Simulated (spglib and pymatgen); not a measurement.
YbSbPd in Pnma

Space group Pnma (No. 62); a = 7.327 Å, b = 4.665 Å, c = 7.960 Å, α = β = γ = 90.00°

```tsv
atom	site	symmetry	x	y	z
Yb	4c	.m.	0.0080	0.7500	0.2941
Sb	4c	.m.	0.3005	0.2500	0.4081
Pd	4c	.m.	0.1903	0.2500	0.0808
```

The cell is strained by +2 % along [001]; perpendicular directions and fractional coordinates are kept.

### Question
What space group results, and how do the sites split?

### Answer
Orthorhombic, point group mmm (order 8, from 8), Pearson symbol oP12. Geometry alone; nothing is said of energy. Sites in one of the equivalent settings:

Space group Pnma (No. 62); a = 7.327 Å, b = 4.665 Å, c = 8.120 Å, α = β = γ = 90.00°

```tsv
atom	site	symmetry	x	y	z
Yb	4c	.m.	0.0080	0.7500	0.2941
Sb	4c	.m.	0.3005	0.2500	0.4081
Pd	4c	.m.	0.1903	0.2500	0.0808
```

Coordinates from mp-20540 of the Materials Project (computed, not measured). By spglib and pymatgen, symprec 0.01 Å.
